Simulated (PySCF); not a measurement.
Gas-phase reaction: AlCl₃.H₂O + AlOCl ⇌ 2 AlCl₂OH

Computed with PySCF and rigid-rotor harmonic-oscillator thermochemistry at 1 bar. S°(298 K) at PBE0/def2-TZVP differs from the NASA 1993 table for AlOCl (+8 J/mol/K); whether the harmonic model or the table's entry is off was not settled. † marks an energy on the PBE0/def2-TZVP geometry and frequencies; other levels use their own. MP2 and CCSD(T) freeze the core. 6-31G* has spherical d functions here. All species are closed-shell singlets. B3LYP is the form with VWN-RPA correlation. Adducts (AlCl₃.H₂O) have no counterpoise correction, and HF, PBE, BLYP, B3LYP and PBE0 lack dispersion. AlCl₃.H₂O, AlCl₂OH: computed as isolated molecules; such fragments, hydroxides, amides, oligomers or adducts are transient or little studied in the gas. MP2 isn't extrapolated to the basis-set limit; its ΔH°(298 K) is -248.3 kJ in def2-SVP and -263.8 kJ in def2-TZVPP. CCSD(T) isn't extrapolated to the basis-set limit; its ΔH°(298 K) is -255.5 kJ in def2-SVP and -274.1 kJ in def2-TZVPP. The harmonic model lacks anharmonicity and excited electronic states, which grow with temperature; levels with a mode under 35 cm⁻¹ are left out. Soft modes under 120 cm⁻¹ make the harmonic entropy rough for AlCl₃.H₂O. Warning, large T1 diagnostic: AlOCl (CCSD(T)/def2-SVP†, CCSD(T)/def2-TZVPP†).

ΔH° and ΔS° at 298 K: B3LYP/6-31G* -255 kJ, 13 J/K; B3LYP/def2-TZVP† -278 kJ, 12 J/K; CCSD(T)/def2-SVP† -255 kJ, 12 J/K; CCSD(T)/def2-TZVPP† -274 kJ, 12 J/K; HF/def2-TZVP† -337 kJ, 12 J/K; MP2/def2-SVP† -248 kJ, 12 J/K.

Question: With the heat capacities included, give log10 K (1 bar) at 600, 800, 1800, 2000, 2500 K from B3LYP/6-31G*, B3LYP/def2-TZVP†, CCSD(T)/def2-SVP†, CCSD(T)/def2-TZVPP†, HF/def2-TZVP†, MP2/def2-SVP†.

Answer: 
```
T (K)  B3LYP/6-31G*  B3LYP/def2-TZVP†  CCSD(T)/def2-SVP†  CCSD(T)/def2-TZVPP†  HF/def2-TZVP†  MP2/def2-SVP†
-----  ------------  ----------------  -----------------  -------------------  -------------  -------------
600            22.9              24.8               22.8                 24.5           30.0           22.2
800            17.3              18.8               17.3                 18.5           22.6           16.8
1800            8.0               8.6                7.9                  8.5           10.3            7.7
2000            7.2               7.8                7.2                  7.7            9.3            7.0
2500            5.9               6.3                5.8                  6.2            7.5            5.7
```
